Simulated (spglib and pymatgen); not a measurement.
Ti8C5: trigonal, a = 6.1284 Å, b = 6.1284 Å, c = 14.8397 Å, α = 90.00°, β = 90.00°, γ = 120.00°.

**Question.** Give the spacings of the planes (3 -1 -2) and (321) and the angle between them.

**Answer.** d(3 -1 -2) = 1.936 Å, d(321) = 1.214 Å, angle between normals 46.5°; both lie in the zone [1 -3 3].

**Question.** Give the spacings of the planes (2 -1 0) and (3 -1 3) and the angle between them.

**Answer.** d(2 -1 0) = 3.064 Å, d(3 -1 3) = 1.859 Å, angle between normals 24.5°; both lie in the zone [-3 -6 1].

**Question.** Give the spacings of the planes (-1 3 2) and (-2 3 0) and the angle between them.

**Answer.** d(-1 3 2) = 1.936 Å, d(-2 3 0) = 2.006 Å, angle between normals 26.3°; both lie in the zone [-6 -4 3].

Structure: Materials Project mp-27919, relaxed with DFT. (spglib and pymatgen; tolerance 0.01 Å.)
